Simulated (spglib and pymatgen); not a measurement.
The cell below is in an arbitrary setting: basis, origin, orientation and order of atoms are not standard.

```
CELL_PARAMETERS angstrom
      4.24938     4.24938     8.49876
      4.24938     0.00000     4.24938
      8.49876     0.00000     0.00000
ATOMIC_POSITIONS crystal
  Dy 0.23889 0.80006 0.02692
  Dy 0.73889 0.30006 0.77692
  Mg 0.48889 0.05006 0.90192
  Mg 0.48889 0.55006 0.40192
  Mg 0.98889 0.55006 0.40192
  Mg 0.98889 0.05006 0.40192
```

**Question.** Reduce this cell to its standard setting and name the space group.

**Answer.** Cubic, point group m-3m, Pearson symbol cF24, cubic Laves (MgCu2 type) structure; the primitive cell holds 6 atoms. Sites, in one of the equivalent choices of origin:

Space group Fd-3m, origin choice 1 (No. 227); a = 8.499 Å, b = 8.499 Å, c = 8.499 Å, α = 90.00°, β = 90.00°, γ = 90.00°

```tsv
atom	site	symmetry	x	y	z
Dy	8b	-43m	0.5000	0.5000	0.5000
Mg	16c	.-3m	0.1250	0.1250	0.1250
```

The structure is the DFT-relaxed one (GGA, GGA+U or r2SCAN) of Materials Project entry mp-1183802. (spglib and pymatgen; tolerance 0.01 Å.)
